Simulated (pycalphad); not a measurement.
Computed with pycalphad from the COST 507 light-alloy database (1999), at 1 atm. The database dates from 1999; later assessments differ in places, in temperatures and in the compounds included. Phase fractions are per mole of atoms.

Problem. Give the equilibrium state of Cu-8.844Cr (wt.%) at 1000 K.

Solution. fcc, fraction 0.894, with 0.03 Cr wt.%; bcc, fraction 0.106, with >99.99 Cr wt.%.

Problem. Give the equilibrium state of Cu-8.844Cr (wt.%) at 1400 K.

Solution. 
```
T = 1400.00 K, P = 101325 Pa, N = 1 mol of atoms
G = -73671 J/mol, H = 44180 J/mol, S = 84.18 J/(mol K)  (SER reference)
chemical potentials (J/mol): Cu -75111, Cr -61525
phase             fraction      x(Cu)      x(Cr)
LIQUID              0.9157     0.9763     0.0237
BCC_A2              0.0843   2.69e-08     1.0000
```

BCC_A2 is bcc.
